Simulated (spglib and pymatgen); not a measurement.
Li3SbS4 in Pmn2₁

Space group Pmn2₁ (No. 31); a = 7.9603 Å, b = 6.8495 Å, c = 6.4136 Å, α = β = γ = 90.00°

```tsv
atom	site	symmetry	x	y	z
Li	2a	m..	0.0000	0.1562	0.5035
Li	4b	1	0.2550	0.6749	0.4965
Sb	2a	m..	0.5000	0.1736	0.4953
S	2a	m..	0.0000	0.1484	0.1192
S	2a	m..	0.5000	0.1798	0.1290
S	4b	1	0.2414	0.6650	0.1156
```

### Question
Generate every atomic position in the conventional cell.

### Answer
16 atoms, in fractional coordinates:

| atom | x | y | z |
|---|---|---|---|
| Li | 0.0000 | 0.1562 | 0.5035 |
| Li | 0.5000 | 0.8438 | 0.0035 |
| Li | 0.2450 | 0.3251 | 0.9965 |
| Li | 0.2550 | 0.6749 | 0.4965 |
| Li | 0.7450 | 0.6749 | 0.4965 |
| Li | 0.7550 | 0.3251 | 0.9965 |
| Sb | 0.0000 | 0.8264 | 0.9953 |
| Sb | 0.5000 | 0.1736 | 0.4953 |
| S | 0.0000 | 0.1484 | 0.1192 |
| S | 0.5000 | 0.8516 | 0.6192 |
| S | 0.0000 | 0.8202 | 0.6290 |
| S | 0.5000 | 0.1798 | 0.1290 |
| S | 0.2414 | 0.6650 | 0.1156 |
| S | 0.2586 | 0.3350 | 0.6156 |
| S | 0.7414 | 0.3350 | 0.6156 |
| S | 0.7586 | 0.6650 | 0.1156 |

Structure: Materials Project mp-756316, relaxed with DFT. (spglib and pymatgen; tolerance 0.01 Å.)
